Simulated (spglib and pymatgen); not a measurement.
Simulated powder pattern, Cu Kα1, λ = 1.54056 Å (kinematic, ideal powder, no thermal factors, no anomalous dispersion; the 14 strongest lines at most, above 1 %, up to 2θ = 90°):

| 2θ (°) | I/Imax (%) |
|---|---|
| 25.19 | 34 |
| 30.71 | 23 |
| 34.29 | 60 |
| 39.61 | 41 |
| 43.02 | 100 |
| 43.22 | 46 |
| 47.52 | 17 |
| 47.96 | 16 |
| 50.93 | 16 |
| 57.71 | 16 |
| 72.26 | 14 |
| 74.22 | 19 |
| 74.76 | 19 |
| 86.57 | 20 |

To which candidate does the pattern belong?
A) MnB4W3, Pmm2 (No. 25), a = 3.0698 Å, b = 3.1409 Å, c = 8.2745 Å, α = β = γ = 90.00°
B) B5Ir3W2, Imm2 (No. 44), a = 2.8845 Å, b = 15.7292 Å, c = 4.7092 Å, α = β = γ = 90.00°
C) NiPW, P-62m (No. 189), a = b = 5.8352 Å, c = 3.7862 Å, α = β = 90.00°, γ = 120.00°
D) Ni(BW)2, Immm (No. 71), a = 3.1922 Å, b = 4.5474 Å, c = 7.0663 Å, α = β = γ = 90.00°

D, Ni(BW)2, Immm (No. 71), a = 3.1922 Å, b = 4.5474 Å, c = 7.0663 Å, α = β = γ = 90.00°

Other candidates: MnB4W3, DFT-relaxed, Materials Project mp-1221699; NiPW, DFT-relaxed, Materials Project mp-1079407; B5Ir3W2, DFT-relaxed, Materials Project mp-1228672.

Structure: Materials Project mp-1070761, relaxed with DFT. (spglib and pymatgen; tolerance 0.01 Å.)
